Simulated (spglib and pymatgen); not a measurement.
Space group Fm-3m (No. 225); a = b = c = 8.5210 Å, α = β = γ = 90.00°

```csv
atom,site,symmetry,x,y,z
Ba,8c,-43m,0.2500,0.2500,0.2500
Er,4a,m-3m,0.0000,0.0000,0.0000
Nb,4b,m-3m,0.5000,0.5000,0.5000
O,24e,4m.m,0.0000,0.0000,0.2620
```

Expand the sites to the full conventional cell.

40 atoms, in fractional coordinates:

```tsv
atom	x	y	z
Ba	0.2500	0.2500	0.2500
Ba	0.2500	0.2500	0.7500
Ba	0.2500	0.7500	0.2500
Ba	0.2500	0.7500	0.7500
Ba	0.7500	0.2500	0.2500
Ba	0.7500	0.2500	0.7500
Ba	0.7500	0.7500	0.2500
Ba	0.7500	0.7500	0.7500
Er	0.0000	0.0000	0.0000
Er	0.0000	0.5000	0.5000
Er	0.5000	0.0000	0.5000
Er	0.5000	0.5000	0.0000
Nb	0.0000	0.0000	0.5000
Nb	0.0000	0.5000	0.0000
Nb	0.5000	0.0000	0.0000
Nb	0.5000	0.5000	0.5000
O	0.0000	0.0000	0.2620
O	0.0000	0.0000	0.7380
O	0.0000	0.2380	0.5000
O	0.0000	0.2620	0.0000
O	0.0000	0.5000	0.2380
O	0.0000	0.5000	0.7620
O	0.0000	0.7380	0.0000
O	0.0000	0.7620	0.5000
O	0.2380	0.0000	0.5000
O	0.2380	0.5000	0.0000
O	0.2620	0.0000	0.0000
O	0.2620	0.5000	0.5000
O	0.5000	0.0000	0.2380
O	0.5000	0.0000	0.7620
O	0.5000	0.2380	0.0000
O	0.5000	0.2620	0.5000
O	0.5000	0.5000	0.2620
O	0.5000	0.5000	0.7380
O	0.5000	0.7380	0.5000
O	0.5000	0.7620	0.0000
O	0.7380	0.0000	0.0000
O	0.7380	0.5000	0.5000
O	0.7620	0.0000	0.5000
O	0.7620	0.5000	0.0000
```

The structure is the DFT-relaxed one (GGA, GGA+U or r2SCAN) of Materials Project entry mp-6653. Analysis: spglib and pymatgen, 0.01 Å.
